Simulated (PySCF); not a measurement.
Gas-phase reaction: 3 CH3OH + 2 C3H4 (propyne) ⇌ 3 CH3CHO (ethanal) + C3H8

Computed with PySCF (xtb for GFN2) and rigid-rotor harmonic-oscillator thermochemistry at 1 bar. 'Table' is the NASA 1993 thermochemical table (part measured, part estimated). 6-31G* has spherical d functions here. All species are closed-shell singlets. B3LYP is the form with VWN-RPA correlation.

B3LYP/6-31G* gives ΔH°(298 K) = -479.3 kJ.

**Question.** What does GFN2-xTB give, and where does the table lie?

**Answer.** GFN2-xTB: -320.7 kJ. Table: -369.4 kJ.
